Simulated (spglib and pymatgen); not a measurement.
```cif
data_H2Bi2O24P8
_chemical_formula_sum 'Bi2 H2 P8 O24'
_space_group_name_H-M_alt 'P-1'
_space_group_IT_number 2
_space_group_name_Hall '-P 1'
_cell_length_a 7.24807
_cell_length_b 8.77658
_cell_length_c 8.99477
_cell_angle_alpha 99.552
_cell_angle_beta 112.107
_cell_angle_gamma 106.489
loop_
_atom_site_label
_atom_site_type_symbol
_atom_site_symmetry_multiplicity
_atom_site_Wyckoff_symbol
_atom_site_fract_x
_atom_site_fract_y
_atom_site_fract_z
_atom_site_occupancy
Bi1 Bi 2 i 0.09590 0.26740 0.26020 1
H1 H 2 i 0.50480 0.13330 0.25760 1
P1 P 2 i 0.61250 0.29180 0.58110 1
P2 P 2 i 0.42580 0.86670 0.15530 1
P3 P 2 i 0.20550 0.18650 0.89260 1
P4 P 2 i 0.07190 0.38000 0.65890 1
O1 O 2 i 0.18240 0.73770 0.42620 1
O2 O 2 i 0.32730 0.53750 0.30600 1
O3 O 2 i 0.44310 0.23510 0.39990 1
O4 O 2 i 0.53160 0.15160 0.66200 1
O5 O 2 i 0.10440 0.56100 0.70050 1
O6 O 2 i 0.16290 0.31190 0.55050 1
O7 O 2 i 0.16200 0.34220 0.83700 1
O8 O 2 i 0.23700 0.21380 0.07050 1
O9 O 2 i 0.04880 0.02340 0.76030 1
O10 O 2 i 0.55460 0.77520 0.09520 1
O11 O 2 i 0.55040 0.05660 0.19460 1
O12 O 2 i 0.19370 0.79430 0.03400 1
```

### Question
Compute the powder pattern for neutron radiation (λ = 1.5401 Å).

### Answer
Simulated powder pattern, neutron, λ = 1.5401 Å (kinematic, ideal powder, no thermal factors, coherent scattering alone; the 30 strongest lines at most, above 1 %, up to 2θ = 90°):

| 2θ (°) | I/Imax (%) | hkl |
|---|---|---|
| 17.97 | 100 | (011) |
| 19.96 | 33 | (1 -1 1) |
| 20.45 | 45 | (-1 0 2) |
| 21.13 | 38 | (110) |
| 22.17 | 78 | (020) |
| 24.32 | 25 | (-1 2 1) |
| 25.66 | 42 | (-2 0 1) |
| 26.30 | 66 | (0 -2 2) |
| 26.52 | 43 | (2 -1 0) |
| 28.04 | 32 | (-2 1 2) |
| 31.88 | 26 | (0 -3 1) |
| 32.20 | 58 | (0 -1 3) |
| 38.26 | 29 | (1 3 -2) |
| 38.66 | 30 | (-3 2 1) |
| 40.00 | 28 | (-3 2 2) |
| 40.26 | 24 | (1 1 -4) |
| 41.08 | 32 | (-1 0 4) |
| 41.31 | 24 | (1 -4 1) |
| 41.52 | 21 | (130) |
| 44.31 | 25 | (202) |
| 52.36 | 32 | (2 3 -4) |
| 52.73 | 20 | (-4 0 2)+(-1 0 5) |
| 54.81 | 38 | (0 -5 1) |
| 56.73 | 26 | (2 -5 2) |
| 57.23 | 40 | (320)+(1 -4 4) |
| 66.97 | 24 | (-5 3 1)+(-2 3 5) |
| 72.51 | 21 | (0 -4 6)+(1 6 -2) |
| 80.84 | 28 | (-4 6 3) |
| 84.63 | 25 | (3 5 -1) |
| 85.06 | 21 | (161) |

The structure is the DFT-relaxed one (GGA, GGA+U or r2SCAN) of Materials Project entry mp-24348. By spglib and pymatgen, symprec 0.01 Å.
